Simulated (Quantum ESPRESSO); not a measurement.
Quantum ESPRESSO run on Na2S (I4mm, 3 atoms in the cell): self-consistent single point

Method: PBE, PseudoDojo standard norm-conserving (PBE) pseudopotentials (plane waves; Quantum ESPRESSO).

The input file:

```fortran
&CONTROL
  calculation = 'scf',
  prefix = 'Na2S',
  outdir = './tmp',
  pseudo_dir = './',
  tprnfor = .true.,
  tstress = .true.,
/
&SYSTEM
  ibrav = 0,
  nat = 3,
  ntyp = 2,
  ecutwfc = 90,
  occupations = 'smearing',
  smearing = 'fd',
  degauss = 0.00147,
/
&ELECTRONS
  conv_thr = 1.0e-11,
/
ATOMIC_SPECIES
Na    22.9898  Na.upf
S     32.0600  S.upf
ATOMIC_POSITIONS {crystal}
Na    0.2500000000    0.2500000000    0.2500000000
Na    0.7500000000    0.7500000000    0.7500000000
S     0.0076680000    0.0076680000   -0.0076680000
K_POINTS {automatic}
3 3 3  0 0 0
CELL_PARAMETERS {angstrom}
   0.0000000000     3.2601900000     3.2601900000
   3.2601900000     0.0000000000     3.2601900000
   3.2601900000     3.2601900000     0.0000000000
```

The program printed (abridged):

```
     Message from routine setup:
     using ibrav=0 with symmetry is DISCOURAGED, use correct ibrav instead
     G-vector sticks info
     --------------------
     sticks:   dense  smooth     PW     G-vecs:    dense   smooth      PW
     Sum        1891    1891    511                54097    54097    7799

     bravais-lattice index     =            0
     lattice parameter (alat)  =       8.7128  a.u.
     unit-cell volume          =     467.6870 (a.u.)^3
     number of atoms/cell      =            3
     number of atomic types    =            2
     number of electrons       =        24.00
     number of Kohn-Sham states=           16
     kinetic-energy cutoff     =      90.0000  Ry
     charge density cutoff     =     360.0000  Ry
     scf convergence threshold =      1.0E-11
     mixing beta               =       0.7000
     number of iterations used =            8  plain     mixing
     Exchange-correlation= PBE
                           (   1   4   3   4   0   0   0)

     crystal axes: (cart. coord. in units of alat)
               a(1) = (   0.000000   0.707107   0.707107 )
               a(2) = (   0.707107   0.000000   0.707107 )
               a(3) = (   0.707107   0.707107   0.000000 )

     reciprocal axes: (cart. coord. in units 2 pi/alat)
               b(1) = ( -0.707107  0.707107  0.707107 )
               b(2) = (  0.707107 -0.707107  0.707107 )
               b(3) = (  0.707107  0.707107 -0.707107 )

     ./Na.upf
     Pseudo is Norm-conserving, Zval =  9.0
     Using radial grid of 1992 points,  4 beta functions with:

     ./S.upf
     Pseudo is Norm-conserving + core correction, Zval =  6.0
     Using radial grid of 1148 points,  6 beta functions with:

     atomic species   valence    mass     pseudopotential
     Na                9.00    22.98980     Na( 1.00)
     S                 6.00    32.06000     S ( 1.00)

      8 Sym. Ops. (no inversion) found

   Cartesian axes

     site n.     atom                  positions (alat units)
         1        Na     tau(   1) = (   0.3535534   0.3535534   0.3535534  )
         2        Na     tau(   2) = (   1.0606602   1.0606602   1.0606602  )
         3        S      tau(   3) = (   0.0000000   0.0000000   0.0108442  )

     number of k points=     6  Fermi-Dirac smearing, width (Ry)=  0.0015
                       cart. coord. in units 2pi/alat
        k(    1) = (   0.0000000   0.0000000   0.0000000), wk =   0.0740741
        k(    2) = (   0.2357023   0.2357023  -0.2357023), wk =   0.5925926
        k(    3) = (   0.4714045   0.0000000   0.0000000), wk =   0.2962963
        k(    4) = (  -0.0000000  -0.4714045   0.4714045), wk =   0.5925926
        k(    5) = (   0.0000000   0.0000000   0.4714045), wk =   0.1481481
        k(    6) = (   0.4714045   0.4714045  -0.0000000), wk =   0.2962963

     Dense  grid:    54097 G-vectors     FFT dimensions: (  54,  54,  54)

     Initial potential from superposition of free atoms

     starting charge      23.9874, renormalised to      24.0000

     Self-consistent Calculation

     iteration #  1     ecut=    90.00 Ry     beta= 0.70
     Davidson diagonalization with overlap
     ethr =  1.00E-02,  avg # of iterations =  4.8

     Threshold (ethr) on eigenvalues was too large:
     Diagonalizing with lowered threshold

     Davidson diagonalization with overlap
     ethr =  8.74E-04,  avg # of iterations =  1.2

     total energy              =    -205.02477698 Ry
     estimated scf accuracy    <       0.20772966 Ry

     iteration #  2     ecut=    90.00 Ry     beta= 0.70
     Davidson diagonalization with overlap
     ethr =  8.66E-04,  avg # of iterations =  3.0

     total energy              =    -205.08087304 Ry
     estimated scf accuracy    <       0.09211183 Ry

     iteration #  3     ecut=    90.00 Ry     beta= 0.70
     Davidson diagonalization with overlap
     ethr =  3.84E-04,  avg # of iterations =  2.0

     total energy              =    -205.09895961 Ry
     estimated scf accuracy    <       0.00105913 Ry

   [... 6 blocks of this kind left out ...]

     iteration # 10     ecut=    90.00 Ry     beta= 0.70
     Davidson diagonalization with overlap
     ethr =  1.39E-12,  avg # of iterations =  2.0

     total energy              =    -205.09906353 Ry
     estimated scf accuracy    <          1.3E-10 Ry

     iteration # 11     ecut=    90.00 Ry     beta= 0.70
     Davidson diagonalization with overlap
     ethr =  5.32E-13,  avg # of iterations =  2.0

     End of self-consistent calculation

          k = 0.0000 0.0000 0.0000 (  6735 PWs)   bands (ev):

   -48.2669 -48.2547 -20.2296 -20.2296 -20.2294 -20.1745 -20.1741 -20.1741
    -8.0855   2.0629   2.0629   2.0639   4.5645   9.8054   9.8054   9.8077

          k = 0.2357 0.2357-0.2357 (  6748 PWs)   bands (ev):

   -48.2638 -48.2577 -20.2203 -20.2168 -20.2165 -20.1930 -20.1887 -20.1883
    -7.9004   0.7019   1.9608   1.9618   6.4314   8.8380   9.4624   9.4643

   [... 4 blocks of this kind left out ...]

     the Fermi energy is     3.8357 ev

!    total energy              =    -205.09906353 Ry
     estimated scf accuracy    <          1.4E-12 Ry
     smearing contrib. (-TS)   =       0.00000000 Ry
     internal energy E=F+TS    =    -205.09906353 Ry

     The total energy is F=E-TS. E is the sum of the following terms:
     one-electron contribution =    -147.62278970 Ry
     hartree contribution      =      78.52288260 Ry
     xc contribution           =     -33.94765756 Ry
     ewald contribution        =    -102.05149887 Ry

     convergence has been achieved in  11 iterations

     Forces acting on atoms (cartesian axes, Ry/au):

     atom    1 type  1   force =     0.00000000    0.00000000    0.00286595
     atom    2 type  1   force =     0.00000000    0.00000000    0.00286595
     atom    3 type  2   force =     0.00000000    0.00000000   -0.00573191

     Total force =     0.007020     Total SCF correction =     0.000000

          total   stress  (Ry/bohr**3)                   (kbar)     P=        7.75
   0.00005332   0.00000000   0.00000000            7.84        0.00        0.00
   0.00000000   0.00005332   0.00000000            0.00        7.84        0.00
   0.00000000   0.00000000   0.00005141            0.00        0.00        7.56

   JOB DONE.
```

The run converged in 11 iterations.

The starting cell has typed, rounded lattice constants, without a prior relaxation at this level. Its lattice was rescaled by up to half a per cent. One atom was moved a little off its site on purpose.
